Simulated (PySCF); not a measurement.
Gas-phase reaction: 3 (CH3)2Si + 3 CH2Cl2 → CH3SiHCl2 + 2 C4H10 (isobutane) + 2 SiCl2

Computed with PySCF (xtb for GFN2) and rigid-rotor harmonic-oscillator thermochemistry at 1 bar. † marks an energy on the PBE0/def2-TZVP geometry and frequencies; other levels use their own. All species are closed-shell singlets. (CH3)2Si: computed as isolated molecules; such fragments, hydroxides, amides, oligomers or adducts are transient or little studied in the gas.

GFN2-xTB gives ΔH°(298 K) = -1175 kJ.

What do ωB97X-V/def2-TZVP†, PBE/def2-TZVP†, BLYP/def2-TZVP† give?

ωB97X-V/def2-TZVP†: -1141 kJ; PBE/def2-TZVP†: -1095 kJ; BLYP/def2-TZVP†: -1074 kJ. For scale, ΔH°(298 K) is -1175 kJ at this level, -1143 kJ at ωB97M-V/def2-TZVP†, and runs from -1209 to -1074 kJ over the 18 levels computed († marks an energy on the PBE0/def2-TZVP geometry).
